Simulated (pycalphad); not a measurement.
Source of the numbers: pycalphad with the COST 507 light-alloy database (1999); pressure 1 atm. The database dates from 1999; later assessments differ in places, in temperatures and in the compounds included. Diffusion is slow at the low end, where real alloys seldom reach equilibrium.

Molar enthalpy of Ti-1.06Nb (at.%) in equilibrium (SER reference):

```tsv
T (°C)	H (kJ/mol)	phases
2577	112.12	liquid
2427	105.19	liquid
2277	98.25	liquid
2127	91.32	liquid
1977	84.39	liquid
1827	77.47	liquid
1727	72.85	liquid
1677	70.54	liquid
1627	54.36	bcc
1577	52.52	bcc
1527	50.72	bcc
1377	45.53	bcc
1227	40.62	bcc
1077	35.95	bcc
927	31.45	bcc
777	22.55	hcp
627	17.67	hcp
477	12.99	hcp
327	8.36	hcp + bcc
```

Cooling from 1677 °C to 1627 °C, across the freezing range, releases 16.2 kJ/mol, or 335 J/g. The slope is 46 J/(mol K) in the liquid and 37 J/(mol K) just below the solidus, where it includes any heat of precipitation. Liquidus 1669 °C, solidus 1669 °C. Changes were sought between steps of 50 K, so a narrower field can be missed.
